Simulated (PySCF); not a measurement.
Cl2F2HMoN, multiplicity 1. Atoms are numbered in the order given.

```xyz
7

Mo     0.0000     0.0000     0.1256
N      0.0000     0.0000     1.8216
H      0.0000     0.0000     2.8478
F      1.8192     0.0000    -0.2998
F     -1.8192     0.0000    -0.2998
Cl     0.0000     2.2410    -0.4552
Cl     0.0000    -2.2410    -0.4552
```

Coordinates come from a PBE-D3(BJ)/def2-SVP optimisation. The spin state was assumed, not searched. The structure was generated by enumeration; whether it is a known compound was not checked. The def2 effective core potentials stand for the cores of Mo; spin–orbit coupling is left out.

Method: TDA-CAM-B3LYP/def2-SVPD run with PySCF.

Vertical excitations. Gas-phase values at a fixed geometry. State labels are in the subgroup C2v.

### Question
Estimate the UV-visible absorptions. (The exact figures need the calculation; the answer reports its results.)

### Answer

| state | symmetry | energy (eV) | λ (nm) | f | main pairs |
|---|---|---|---|---|---|
| S1 | B1 | 2.98 | 417 | 0.000 | HOMO→LUMO 99 % |
| S2 | A2 | 3.56 | 348 | 0.000 | HOMO−3→LUMO 100 % |
| S3 | B2 | 3.59 | 345 | 0.033 | HOMO−2→LUMO 55 %, HOMO−5→LUMO 41 % |
| S4 | A1 | 3.70 | 335 | 0.003 | HOMO−1→LUMO 87 % |
| S5 | B1 | 3.86 | 321 | 0.013 | HOMO−4→LUMO 98 % |
| S6 | B2 | 3.92 | 316 | 0.033 | HOMO−5→LUMO 58 %, HOMO−2→LUMO 37 % |
| S7 | A2 | 4.55 | 273 | 0.000 | HOMO−5→LUMO+1 55 %, HOMO−2→LUMO+1 20 %, HOMO→LUMO+2 20 % |
| S8 | A1 | 4.72 | 263 | 0.013 | HOMO→LUMO+1 73 %, HOMO−5→LUMO+2 12 % |
| S9 | B1 | 4.72 | 262 | 0.000 | HOMO−1→LUMO+1 99 % |
| S10 | A2 | 4.78 | 259 | 0.000 | HOMO→LUMO+2 66 %, HOMO−2→LUMO+1 19 % |
| T1 | B1 | 2.86 | 433 | 0 | HOMO→LUMO 98 % |
| T2 | A1 | 2.88 | 431 | 0 | HOMO−1→LUMO 99 % |
| T3 | B2 | 3.12 | 398 | 0 | HOMO−2→LUMO 94 % |
| T4 | A2 | 3.46 | 358 | 0 | HOMO−3→LUMO 99 % |
Triplets are in the Tamm–Dancoff approximation.
